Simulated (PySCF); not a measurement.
Gas-phase reaction: N2H2 + 4 C3H6 (propylene) = 2 HNC + 2 CH3C(CH3)2CH3

Energies from PySCF, thermal terms from the rigid-rotor harmonic-oscillator model, ideal gas at 1 bar. 'Table' is the NASA 1993 thermochemical table (part measured, part estimated). † marks an energy on the PBE0/def2-TZVP geometry and frequencies; other levels use their own. MP2 and CCSD(T) freeze the core. 6-31G* has spherical d functions here. All species are closed-shell singlets. B3LYP is the form with VWN-RPA correlation. MP2 isn't extrapolated to the basis-set limit; its ΔH°(298 K) is -303.3 kJ in def2-SVP and -274.8 kJ in def2-TZVPP. CCSD(T) isn't extrapolated to the basis-set limit. The harmonic model lacks anharmonicity and excited electronic states, which grow with temperature; levels with a mode under 35 cm⁻¹ are left out. Internal rotation in C3H6 (propylene), CH3C(CH3)2CH3 is treated as a harmonic vibration of one conformer, which makes the entropy rough. The table's entry may be an old estimate for N2H2, HNC, CH3C(CH3)2CH3 (not checked at source).

```json
[
 {"level": "table", "ΔH°(298 K), kJ": "-235.9", "minus table": "-", "ΔG°(2500 K), kJ": "270.8"},
 {"level": "B3LYP/def2-TZVP†", "ΔH°(298 K), kJ": "-156.6", "minus table": "79.3", "ΔG°(2500 K), kJ": "393.4"},
 {"level": "CCSD(T)/def2-SVP†", "ΔH°(298 K), kJ": "-266.4", "minus table": "-30.5", "ΔG°(2500 K), kJ": "283.6"},
 {"level": "HF/6-31G*", "ΔH°(298 K), kJ": "-252.8", "minus table": "-16.9", "ΔG°(2500 K), kJ": "316.8"},
 {"level": "M06-2X/def2-TZVP†", "ΔH°(298 K), kJ": "-247.4", "minus table": "-11.5", "ΔG°(2500 K), kJ": "302.6"},
 {"level": "MP2/def2-SVP†", "ΔH°(298 K), kJ": "-303.3", "minus table": "-67.4", "ΔG°(2500 K), kJ": "246.7"},
 {"level": "MP2/def2-TZVPP†", "ΔH°(298 K), kJ": "-274.8", "minus table": "-38.9", "ΔG°(2500 K), kJ": "275.2"},
 {"level": "PBE/def2-SVP", "ΔH°(298 K), kJ": "-177.9", "minus table": "58.0", "ΔG°(2500 K), kJ": "391.9"},
 {"level": "PBE0/def2-SVP†", "ΔH°(298 K), kJ": "-216.7", "minus table": "19.2", "ΔG°(2500 K), kJ": "333.2"},
 {"level": "PBE0/def2-TZVP", "ΔH°(298 K), kJ": "-195.8", "minus table": "40.1", "ΔG°(2500 K), kJ": "354.1"},
 {"level": "LDA/def2-TZVP†", "ΔH°(298 K), kJ": "-226.5", "minus table": "9.4", "ΔG°(2500 K), kJ": "323.5"}
]
```
